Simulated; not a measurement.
A set of related cells and their band gap.

Cell A: a supercell of 32 sites of SnSe (Pnma) with one empty Sn site amid 3 Se; spin state with PBE: run without spin, k-point mesh 2×3×3.
```xyz
31
Lattice="11.4849 0.0000 0.0000 0.0000 8.3329 0.0000 0.0000 0.0000 8.7795" Properties=species:S:1:pos:R:3 pbc="T T T"
Sn     7.0808     3.1248     1.8525
Sn     4.3340     1.0761     2.5986
Sn    10.1003     1.1208     4.0713
Sn     1.3578     3.1248     0.3962
Se     1.6053     1.0518     2.2863
Se     9.8344     3.1248     2.1130
Se     4.1171     3.1248     0.0846
Se     7.3218     0.8616     4.0457
Sn     4.4195     1.0412     6.9989
Sn    10.0519     1.1568     8.2517
Sn     1.4093     3.1248     4.7973
Se     1.6457     1.0436     6.6885
Se     9.3285     3.1248     6.4660
Se     4.1353     3.1248     4.5387
Se     7.3358     0.8845     8.8731
Sn     7.6203     7.2913     2.0196
Sn     4.3340     5.1736     2.5986
Sn    10.1003     5.1288     4.0713
Sn     1.4203     7.2913     0.3552
Se     1.6053     5.1978     2.2863
Se    10.2021     7.2913     2.1804
Se     4.1675     7.2913     0.1366
Se     7.3218     5.3881     4.0457
Sn     7.0706     7.2913     6.1242
Sn     4.4195     5.2085     6.9989
Sn    10.0519     5.0929     8.2517
Sn     1.3662     7.2913     4.7984
Se     1.6457     5.2061     6.6885
Se     9.8146     7.2913     6.4731
Se     4.0976     7.2913     4.4649
Se     7.3358     5.3652     8.8731
```

Cell B: SnSe (Pnma), 32 atoms in the cell, the relaxed perfect crystal repeated, atoms not moved again, k-point mesh 2×3×3 on the run's own vectors.

Plane-wave PAW calculations with the program, its default PAW set, cutoff 420 eV. The structures are at rest with PBE+D3(BJ), within the held lattices; other levels are single points on them. Neutral cells; Fermi-Dirac smearing of at most 0.05 eV in the solids, energies taken to zero width. The lattices are those relaxed with PBE+D3(BJ), so at other levels the solids can be strained. Larger cells are relaxed from a start prepared with the learned potential CHGNet, on a coarser mesh till forces fall under 0.03 eV/Å, which some starts already meet. The structures are the rest points that the relaxations reached, not proven lowest. The runs are scalar-relativistic, without spin-orbit coupling. Values are for these cell sizes. A dispersion term ran beside these levels; it doesn't touch the electrons. Gaps are highest filled to lowest empty Kohn-Sham level on the run's k-point mesh, states of defects and surfaces included; edges off the mesh make the true gap smaller, and under 0.08 eV counts as none; a gap is called direct where the least direct separation is within 0.02 eV of it.

### Question
Predict the band gap (eV) of each cell with PBE.

### Answer
```json
[
 {"system": "A", "PBE": "none"},
 {"system": "B", "PBE": "0.45"}
]
```

With PBE the value of B exceeds that of A by 0.45 eV.
